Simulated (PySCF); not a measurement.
Gas-phase reaction: 3 GaF + 6 H ⇌ Ga₂H₆ + GaF₃

Method: PySCF energies plus ideal-gas RRHO corrections (1 bar). † marks an energy on the PBE0/def2-TZVP geometry and frequencies; other levels use their own. MP2 and CCSD(T) freeze the core. 6-31G* has spherical d functions here. Open shells (unrestricted): H (multiplicity 2); the rest are closed-shell singlets. Ga: all electrons, no relativistic terms. Ga₂H₆: computed as isolated molecules; such fragments, hydroxides, amides, oligomers or adducts are transient or little studied in the gas. MP2 isn't extrapolated to the basis-set limit. CCSD(T) isn't extrapolated to the basis-set limit.

```csv
level,"ΔH°(298 K), kJ"
BLYP/def2-TZVP†,[?]
CCSD(T)/def2-TZVPP†,[?]
HF/6-31G*,-979
HF/def2-TZVP†,-1004
MP2/def2-SVP†,[?]
PBE/def2-TZVP†,[?]
PBE0/def2-TZVP,-1286
LDA/def2-TZVP†,-1483
```

### Question
Complete the blanks.

### Answer

- BLYP/def2-TZVP†, ΔH°(298 K), kJ: -1184
- CCSD(T)/def2-TZVPP†, ΔH°(298 K), kJ: -1367
- MP2/def2-SVP†, ΔH°(298 K), kJ: -1268
- PBE/def2-TZVP†, ΔH°(298 K), kJ: -1237
